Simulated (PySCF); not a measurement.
Gas-phase reaction: 2 SiHCl2 + SiHCl ⇌ H3SiSiCl3 + SiCl2

Computed with PySCF (xtb for GFN2) and rigid-rotor harmonic-oscillator thermochemistry at 1 bar. † marks an energy on the PBE0/def2-TZVP geometry and frequencies; other levels use their own. CCSD(T) freezes the core. 6-31G* has spherical d functions here. Open shells (unrestricted): SiHCl2 (multiplicity 2); the rest are closed-shell singlets. GFN2 has no spin-polarisation term. B3LYP is the form with VWN-RPA correlation. SiHCl2, SiHCl, H3SiSiCl3: computed as isolated molecules; such fragments, hydroxides, amides, oligomers or adducts are transient or little studied in the gas. CCSD(T) isn't extrapolated to the basis-set limit. The harmonic model lacks anharmonicity and excited electronic states, which grow with temperature; levels with a mode under 35 cm⁻¹ are left out. Internal rotation in H3SiSiCl3 is treated as a harmonic vibration of one conformer, which makes the entropy rough.

```csv
level,"ΔE electronic, kJ","ΔH°(298 K), kJ","ΔS°(298 K), J/K","ΔG°(600 K), kJ"
B3LYP/6-31G*,-356,-346,-189,-234
B3LYP/def2-TZVP†,-351,-342,-186,-231
BLYP/def2-TZVP†,-339,-330,-186,-219
CCSD(T)/def2-SVP†,-372,-363,-186,-253
GFN2-xTB,-320,-312,-173,-210
M06-2X/def2-TZVP†,-366,-357,-186,-247
PBE/def2-SVP,-373,-363,-186,-253
PBE0/def2-SVP†,-376,-367,-186,-256
PBE0/def2-TZVP,-366,-356,-186,-246
r2SCAN/def2-TZVP†,-362,-353,-186,-242
ωB97X-V/def2-TZVP†,-392,-383,-186,-273
```
ΔH° is lowest at ωB97X-V/def2-TZVP† and highest at GFN2-xTB. No reference value is set beside these.
